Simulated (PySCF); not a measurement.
Gas-phase reaction: 2 SiHCl₃ + 4 HCl = Si₂H₆ + 5 Cl₂

Computed with PySCF and rigid-rotor harmonic-oscillator thermochemistry at 1 bar. † marks an energy on the PBE0/def2-TZVP geometry and frequencies; other levels use their own. MP2 and CCSD(T) freeze the core. All species are closed-shell singlets. B3LYP is the form with VWN-RPA correlation. MP2 isn't extrapolated to the basis-set limit; its ΔH°(298 K) is 1555.9 kJ in def2-SVP and 1525.3 kJ in def2-TZVPP. CCSD(T) isn't extrapolated to the basis-set limit; its ΔH°(298 K) is 1465.6 kJ in def2-SVP and 1440.9 kJ in def2-TZVPP. The harmonic model lacks anharmonicity and excited electronic states, which grow with temperature; levels with a mode under 35 cm⁻¹ are left out. Internal rotation in Si₂H₆ is treated as a harmonic vibration of one conformer, which makes the entropy rough.

```
level                ΔE electronic, kJ  ΔH°(298 K), kJ  ΔS°(298 K), J/K  ΔG°(800 K), kJ
-------------------  -----------------  --------------  ---------------  --------------
B3LYP/def2-TZVP†                  1352            1346               12            1339
CCSD(T)/def2-TZVPP†               1447            1441               12            1435
HF/def2-TZVP†                     1484            1477               12            1471
MP2/def2-TZVPP†                   1532            1525               12            1519
PBE/def2-SVP                      1360            1352               16            1342
PBE0/def2-TZVP                    1389            1382               12            1376
LDA/def2-TZVP†                    1361            1354               12            1348
ωB97X-V/def2-TZVP†                1415            1409               12            1402
```
ΔH° is lowest at B3LYP/def2-TZVP† and highest at MP2/def2-TZVPP†. No reference value is set beside these.
